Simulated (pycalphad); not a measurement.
All values are pycalphad results on the COST 507 light-alloy database (1999) (1 atm), not direct measurements. The data set is of 1999 and partly superseded. Phase fractions are per mole of atoms.

Give the equilibrium state of Zn-63.3Sn (at.%) at 350 K.

BCT_A5, fraction 0.635, with 99.75 Sn at.%; HCP_ZN, fraction 0.365, with <0.01 Sn at.%.

Give the equilibrium state of Zn-63.3Sn (at.%) at 550 K.

LIQUID, fraction 0.909, with 69.7 Sn at.%; HCP_ZN, fraction 0.091, with 0.12 Sn at.%.

HCP_ZN is hcp (Zn); BCT_A5 is bct (Sn).
